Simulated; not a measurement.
# Ta2NOF MXene monolayer in a perpendicular field, part 4 of 4

What dipole does a perpendicular field induce in the Ta2NOF MXene monolayer? A positive field points along +c.

Plane-wave DFT, LDA, built-in PAW (the session's first sound run).

So far. Step 19 (Same geometry, cutoff 420 eV, functional HSE06 (run 2)): The dipole is -0.0910 e·Å. Step 21 (Response at this level): The induced dipole is that of a conductor 5.25 Å thick.

### Step 22. A changed input: scf.algorithm = "direct_min"

This step: plane-wave DFT, LDA, built-in PAW.

A run with a changed input: it repeats the earlier run at 0.1 V/Å with scf.algorithm to direct_min.

File input.yaml:

```yaml
crystal:
  lattice:
    - [3.1079106586, 0.0, 0.0]
    - [-1.5539553293, 2.691529583, 0.0]
    - [0.0, 0.0, 22.6484885698]
  atoms:
    - { symbol: F, position: [0.3333333333, 0.6666666667, 0.3973775103] }
    - { symbol: Ta, position: [0.6666666667, 0.3333333333, 0.4583392964] }
    - { symbol: "N", position: [0.0, 0.0, 0.5042290572] }
    - { symbol: Ta, position: [0.3333333333, 0.6666666667, 0.5570067134] }
    - { symbol: O, position: [0.6666666667, 0.3333333333, 0.6026224897] }
kpoints:
  mp_grid: { grid: [18, 18, 1] }
  band_path:
    path: [[0, 0, 0], [0.5, 0, 0], [0.33333333, 0.33333333, 0], [0, 0, 0]]
    npoints: 16
hamiltonian:
  xc: lda
scf:
  occupations: { method: fermi_dirac, width: 0.05 }
  convergence: { dr2_threshold: 1.0e-10 }
  algorithm: direct_min
efield:
  axis: 3
  dipole_correction: true
  ramp_position: 0.9279
  ramp_width: 0.1485
  amplitude: 0.1
output:
  write_potential: true
  write_density: true
  volumetric_format: npy
```

On the command line:

```
$ dft run input.yaml --threads 2 --pin off --max-ram 3072MiB --backend cpu --events-out ev --progress --plain --runs-dir out
```

Numbers of over 12 decimals in the logs are rounded to 6 here.

The log of the run:

```text
[...]
Crystal: 5 atoms, lattice volume = 189.455 Å³
Basis set: ecut = 420 eV, 3675 PW (Γ)
Bands: 27, of which v1, the nominal top of the filled ones, is band 22 counted from 1 (21 counted from 0)
Symmetry: 6 space group operations
[...]
k-points: 37 of 324 (time reversal used)
[...]
SCF iter  13: F=-21091.867813 eV  HF=-21091.867813 eV  |F-HF|=2.18e-11  |Δ(HF+E_count)|=  2.55e-11  Δρ=7.33e-9  dr2=1.06e-13  ethr=1.00e-12  p=-0.034 e·Å  D=-3.24e-2 V/Å  ΔV_dip=0.73 eV  dr2_dipole=1.33e-15  V_vac-E_F(+/−)=5.82/3.23 eV  ⟨swp⟩=2.0  Hψ=1824  notcnv=0
SCF 1 converged in 13 iterations: F = -21091.867813 eV  dr2 = 1.06e-13
[...]
SCF converged after 13 iterations
[...]
Free energy (F): -21091.867813 eV
[...]
Internal energy: -21091.857515 eV  (E = F + TS)
E sigma→0 (E₀):  -21091.862664 eV
Entropy (-TS):   -0.010299 eV (-2.060 meV/atom)
Fermi energy:    1.715817 eV
Dipole field:    D = -0.032404 V/Å  (p = -0.033926 e·Å, saw-weighted, corrected)
Work function:   not extracted (applied field tilts the vacuum); planar V_es + V_field profile in the machine report
[...]
--- Band table (eV; the first three rows and the last of 37) ---
  k-point 0: bands = [... 18 lower, -3.4825, -3.4596, 0.0146, 0.0146, 1.0852, 2.6744, 2.8813, 3.2208, ... 1 higher]
  k-point 1: bands = [... 18 lower, -3.5187, -3.2852, -0.0693, 0.0858, 1.1296, 2.6165, 2.9401, 3.2947, ... 1 higher]
  k-point 2: bands = [... 18 lower, -3.6087, -3.1473, -0.2742, 0.2942, 1.1585, 2.6240, 3.0720, 3.4875, ... 1 higher]
  k-point 36: bands = [... 18 lower, -3.6971, -3.5037, 0.6030, 0.8953, 1.3415, 3.5941, 3.8423, 4.6577, ... 1 higher]
```

Wall time 52 s (2 threads of AMD EPYC 7B13 (Zen 3), shared host); peak memory 0.62 GiB; 1.7 min of CPU time.

This step gave:

```
energy at zero smearing : -21091.8627 eV
dipole along the normal : -0.03393 e·Å
```

The electronic bands at the labelled points (eV, zero at the Fermi level):

| point | band 19 | band 20 | band 21 | band 22 | band 23 | band 24 | band 25 | band 26 |
| --- | --- | --- | --- | --- | --- | --- | --- | --- |
| Γ | -5.20 | -5.18 | -1.70 | -1.70 | -0.63 | 0.96 | 1.17 | 1.50 |
| halfway | -5.50 | -4.95 | -2.58 | -0.45 | -0.38 | 1.20 | 2.09 | 2.26 |
| M | -5.64 | -5.28 | -2.88 | 1.19 | 1.34 | 1.59 | 2.20 | 3.13 |
| halfway | -5.55 | -5.14 | -2.42 | 0.33 | 0.62 | 1.58 | 2.41 | 2.87 |
| K | -5.41 | -5.22 | -1.11 | -0.82 | -0.37 | 1.88 | 2.13 | 2.94 |
| halfway | -5.56 | -4.90 | -2.04 | -1.68 | 0.79 | 1.78 | 1.81 | 2.03 |
| Γ | -5.20 | -5.18 | -1.70 | -1.70 | -0.63 | 0.96 | 1.17 | 1.50 |

| quantity | this run | earlier run | difference |
| --- | --- | --- | --- |
| dipole along the normal (e·Å) | -0.03393 | -0.03393 | 2.5e-7 |

The dipole moves by under 0.5 % or 5e-5 e·Å. The run took 13 SCF cycles against 12.

Of the bands kept, 2 cross the Fermi level on this path.

### Step 23. The same run with other settings

This step: plane-wave DFT, LDA, built-in PAW, but for the change named below.

Another changed input: it repeats the earlier run at 0.1 V/Å with hamiltonian.xc from lda to pbesol and kpoints.mp_grid.grid from [18, 18, 1] to [6, 6, 1].

Edit input.yaml of step 22 so:

```diff
@@ -12,3 +12,3 @@
 kpoints:
-  mp_grid: { grid: [18, 18, 1] }
+  mp_grid: { grid: [6, 6, 1] }
   band_path:
@@ -17,3 +17,3 @@
 hamiltonian:
-  xc: lda
+  xc: pbesol
 scf:
@@ -21,3 +21,2 @@
   convergence: { dr2_threshold: 1.0e-10 }
-  algorithm: direct_min
 efield:
```

The log of the run:

```text
[...]
Crystal: 5 atoms, lattice volume = 189.455 Å³
Basis set: ecut = 420 eV, 3675 PW (Γ)
Bands: 27, of which v1, the nominal top of the filled ones, is band 22 counted from 1 (21 counted from 0)
Symmetry: 6 space group operations
[...]
k-points: 7 of 36 (time reversal used)
[...]
SCF iter   1: F=—  HF=-21360.162866 eV  |F-HF|=—  |Δ(HF+E_count)|=         —  Δρ=7.57e-2  dr2=1.57e1  ethr=3.10e-3  p=0.029 e·Å  D=2.75e-2 V/Å  ΔV_dip=-0.62 eV  dr2_dipole=5.80e-1  V_vac-E_F(+/−)=7.17/5.93 eV  ⟨swp⟩=9.4  Hψ=1107  notcnv=0
[...]
SCF iter  13: F=-21356.336298 eV  HF=-21356.336298 eV  |F-HF|=4.37e-11  |Δ(HF+E_count)|=  1.42e-10  Δρ=1.18e-7  dr2=1.98e-11  ethr=1.00e-12  p=-0.036 e·Å  D=-3.47e-2 V/Å  ΔV_dip=0.79 eV  dr2_dipole=4.60e-13  V_vac-E_F(+/−)=5.70/3.05 eV  ⟨swp⟩=8.3  Hψ=786  notcnv=0
SCF 1 converged in 13 iterations: F = -21356.336298 eV  dr2 = 1.98e-11
[...]
SCF converged after 13 iterations
Free energy (F): -21356.336298 eV
[...]
Internal energy: -21356.333957 eV  (E = F + TS)
E sigma→0 (E₀):  -21356.335128 eV
Entropy (-TS):   -0.002341 eV (-0.468 meV/atom)
Fermi energy:    1.844621 eV
Dipole field:    D = -0.034746 V/Å  (p = -0.036379 e·Å, saw-weighted, corrected)
Work function:   not extracted (applied field tilts the vacuum); planar V_es + V_field profile in the machine report
[...]
--- Band table (eV; the first three rows and the last of 7) ---
  k-point 0: bands = [... 18 lower, -3.1826, -3.1512, 0.3255, 0.3255, 1.3961, 2.9983, 3.1446, 3.5515, ... 1 higher]
  k-point 1: bands = [... 18 lower, -3.4070, -2.7910, -0.2272, 0.9403, 1.4427, 3.0657, 3.6024, 4.0495, ... 1 higher]
  k-point 2: bands = [... 18 lower, -3.4292, -3.2613, -0.7749, 2.0620, 2.5143, 3.3341, 4.4057, 4.5954, ... 1 higher]
  k-point 6: bands = [... 18 lower, -3.3933, -3.2111, 0.9038, 1.1981, 1.6604, 3.9324, 4.1753, 5.0107, ... 1 higher]
```

Elapsed: 7.8 s, on 2 threads; peak memory 0.46 GiB.

| quantity | this run | earlier run | difference |
| --- | --- | --- | --- |
| dipole along the normal (e·Å) | -0.03638 | -0.03393 | -0.0025 |

It moves by -0.00245 e·Å.

The change shows in the results, which are not taken further.

### Step 24. Summary of results

```json
{"gap without field": "none", "work function, upper face": "5.20 eV", "step between the vacuum levels": "1.27 eV", "equivalent conductor thickness, atoms held": "5.36 Å", "equivalent conductor thickness, LDA": "5.35 Å", "equivalent conductor thickness, PBE": "5.35 Å", "equivalent conductor thickness, r2SCAN": "5.27 Å", "equivalent conductor thickness, HSE06": "5.25 Å"}
```

In words: The induced dipole equals that of a perfect conductor 5.36 Å thick, while the outer atoms lie 4.65 Å apart. The two faces differ: the vacuum level above lies 1.27 eV higher than the one below. Across the functionals the thickness runs from 5.25 to 5.35 Å; those runs use a coarser k-mesh, so they are to be compared with each other. There is no gap over 0.03 eV, with or without the field. The main runs have no spin polarisation; a magnetic state could lie lower and would change these results. Spin-orbit coupling is left out, which matters for the bands of elements this heavy. The MXene's terminations sit over the metal atoms of its far layer; the site over carbon or nitrogen, which some compounds prefer, was not run.

[Logs are printed without paths, hosts, clocks, repeated set-up lines and the standing remarks that a program may print on its own settings, such as how far it seeks lower states.]

[Hosts, paths, dates, database ids (printed as entryN), source tags and the programs' standing remarks are cut or masked in the printed files.]

[Maps of the electrostatic potential energy from the program leave out the sawtooth potential of an applied field or a dipole correction, so their vacuum need not be flat; planar profiles and work functions include it.]
